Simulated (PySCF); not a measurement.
Gas-phase reaction: Al2H6 + AlCl3 → 3 AlCl + 6 H

Energies from PySCF, thermal terms from the rigid-rotor harmonic-oscillator model, ideal gas at 1 bar. † marks an energy on the PBE0/def2-TZVP geometry and frequencies; other levels use their own. CCSD(T) freezes the core. 6-31G* has spherical d functions here. Open shells (unrestricted): H (multiplicity 2); the rest are closed-shell singlets. B3LYP is the form with VWN-RPA correlation. Al2H6: computed as isolated molecules; such fragments, hydroxides, amides, oligomers or adducts are transient or little studied in the gas. CCSD(T) isn't extrapolated to the basis-set limit; its ΔH°(298 K) is 1560.3 kJ in def2-SVP and 1609.7 kJ in def2-TZVPP. The harmonic model lacks anharmonicity and excited electronic states, which grow with temperature; levels with a mode under 35 cm⁻¹ are left out.

ΔH° and ΔS° at 298 K: B3LYP/6-31G* 1571 kJ, 784 J/K; B3LYP/def2-TZVP† 1591 kJ, 783 J/K; BLYP/def2-TZVP† 1534 kJ, 783 J/K; CCSD(T)/def2-SVP† 1560 kJ, 783 J/K.

### Question
With the heat capacities included, give log10 K (1 bar) at 500, 1000, 1200, 1600, 2500 K from B3LYP/6-31G*, B3LYP/def2-TZVP†, BLYP/def2-TZVP†, CCSD(T)/def2-SVP†.

### Answer
```tsv
T (K)	B3LYP/6-31G*	B3LYP/def2-TZVP†	BLYP/def2-TZVP†	CCSD(T)/def2-SVP†
500	-122.8	-124.9	-119.0	-121.7
1000	-39.8	-40.9	-38.0	-39.3
1200	-26.0	-26.9	-24.4	-25.6
1600	-8.7	-9.4	-7.6	-8.4
2500	9.9	9.4	10.6	10.0
```
